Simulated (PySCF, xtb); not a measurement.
C8H8, SMILES C=c1ccc(=C)cc1.

GFN2-xTB in xtb at its own geometry gives an orbital gap of 2.17 eV and a dipole moment of 0.00 D.

Geometry: PBE-D3(BJ)/def2-SVP.

### Question
What does PBE/def2-TZVP (PySCF) give? (An estimate is asked for; the answer gives what the named calculation found.)

### Answer
gap 2.37 eV (levels -5.07 and -2.70 eV), dipole 0.00 D.
